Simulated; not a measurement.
A model phase of ZnO is cubic.

Simulated powder pattern, Ag Kα, λ = 0.560885 Å (kinematic, ideal powder, no thermal factors, no anomalous dispersion; the 18 strongest lines at most, above 1 %, up to 2θ = 30°):

```csv
2θ (°),I/Imax (%)
12.88,78
14.89,100
21.11,68
24.81,38
25.93,22
```

Problem. What lattice and cell parameters give these lines?

Solution. With 1/d² = (h² + k² + l²)/a², the values of sin²θ stand in the ratios 3 : 4 : 8 : 11 : 12. Centring F, a = b = c = 4.3300 Å, α = β = γ = 90.00°. Lines: 12.88° (111), 14.89° (200), 21.11° (220), 24.81° (311), 25.93° (222). The structure behind the pattern has space group Fm-3m (No. 225); the lines alone need not fix it.

Cell and atoms are relaxed ones (PBE, not spin-polarised, no dispersion term). These elements were put into this structure type; it need not be a real phase. By spglib and pymatgen, symprec 0.01 Å.
